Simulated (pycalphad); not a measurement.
Computed with pycalphad from the COST 507 light-alloy database (1999), at 1 atm. The database dates from 1999; later assessments differ in places, in temperatures and in the compounds included. Amounts are mole fractions of atoms. Kinetics are ignored, which matters at the lower temperatures.

Task: Give the equilibrium state of Al-1.304Mg-0.8741Li (wt.%) at 460 K.

Result: fcc, fraction 0.969, with 1.3 Mg, 0.50 Li wt.%; ALLI, fraction 0.031, with 0.01 Mg, 18.7 Li wt.%.

Database names, with the compositions (at.%) that they take in these runs: ALLI: Al 52 Li 47.
